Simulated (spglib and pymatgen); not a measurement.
Space group Pccn (No. 56); a = 5.0551 Å, b = 12.6338 Å, c = 5.5691 Å, α = β = γ = 90.00°

| atom | site | symmetry | x | y | z |
|---|---|---|---|---|---|
| Bi | 8e | 1 | 0.0386 | 0.1261 | 0.1815 |
| O | 8e | 1 | 0.3868 | 0.0584 | 0.3234 |
| O | 4c | ..2 | 0.2500 | 0.2500 | 0.4804 |

Question: Compute the powder pattern for Cu Kα radiation (λ = 1.54184 Å).

Answer: Simulated powder pattern, Cu Kα, λ = 1.54184 Å (kinematic, ideal powder, no thermal factors, no anomalous dispersion; the 30 strongest lines at most, above 1 %, up to 2θ = 90°):

| 2θ (°) | I/Imax (%) | hkl |
|---|---|---|
| 18.91 | 9.9 | (110) |
| 24.81 | 18 | (111) |
| 27.70 | 100 | (121) |
| 28.26 | 30 | (040) |
| 31.99 | 7.7 | (131) |
| 32.15 | 11 | (002) |
| 32.94 | 12 | (012) |
| 35.52 | 14 | (200) |
| 38.77 | 6.8 | (032) |
| 39.81 | 3.0 | (211) |
| 43.20 | 3.5 | (151) |
| 43.32 | 10 | (042) |
| 44.88 | 4.4 | (231) |
| 45.99 | 16 | (240) |
| 48.65 | 6.0 | (202) |
| 48.66 | 6.0 | (052) |
| 49.22 | 7.1 | (212) |
| 49.68 | 25 | (161) |
| 53.05 | 12 | (113) |
| 53.59 | 4.8 | (232) |
| 57.21 | 14 | (133)+(242) |
| 58.44 | 4.3 | (080) |
| 59.12 | 8.7 | (321) |
| 61.67 | 3.8 | (252) |
| 63.94 | 3.4 | (223) |
| 65.01 | 5.7 | (153) |
| 70.29 | 3.9 | (280) |
| 74.04 | 4.1 | (361) |
| 75.90 | 3.8 | (173) |
| 80.18 | 6.2 | (1 10 1) |

Structure: Materials Project mp-556549, relaxed with DFT. (spglib and pymatgen; tolerance 0.01 Å.)
